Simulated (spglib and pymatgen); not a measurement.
TbMn$_{6}$(Sn$_{2}$Ge)$_{2}$: a form to analyse

```
CELL_PARAMETERS angstrom
      5.34495     0.00000     0.00000
     -2.67247     4.62886     0.00000
      0.00000     0.00000     8.68672
ATOMIC_POSITIONS crystal
  Tb 0.00000 0.00000 0.00000
  Mn 0.50000 0.00000 0.23280
  Mn 0.50000 0.00000 0.76720
  Mn 0.50000 0.50000 0.23280
  Mn 0.50000 0.50000 0.76720
  Mn 0.00000 0.50000 0.23280
  Mn 0.00000 0.50000 0.76720
  Sn 0.33333 0.66667 0.50000
  Sn 0.66667 0.33333 0.50000
  Sn 0.00000 0.00000 0.33470
  Sn 0.00000 0.00000 0.66530
  Ge 0.33333 0.66667 0.00000
  Ge 0.66667 0.33333 0.00000
```

Task: Write the same structure as an XYZ file.

Result: 
```xyz
13
Lattice="5.3449 0.0000 0.0000 -2.6725 4.6289 0.0000 0.0000 0.0000 8.6867" Properties=species:S:1:pos:R:3 pbc="T T T"
Tb     0.0000     0.0000     0.0000
Mn     2.6725     0.0000     2.0223
Mn     2.6725     0.0000     6.6645
Mn     1.3362     2.3144     2.0223
Mn     1.3362     2.3144     6.6645
Mn    -1.3362     2.3144     2.0223
Mn    -1.3362     2.3144     6.6645
Sn     0.0000     3.0859     4.3434
Sn     2.6725     1.5430     4.3434
Sn     0.0000     0.0000     2.9074
Sn     0.0000     0.0000     5.7793
Ge     0.0000     3.0859     0.0000
Ge     2.6725     1.5430     0.0000
```

Structure: Materials Project mp-1208494, relaxed with DFT. Analysis: spglib and pymatgen, 0.01 Å.
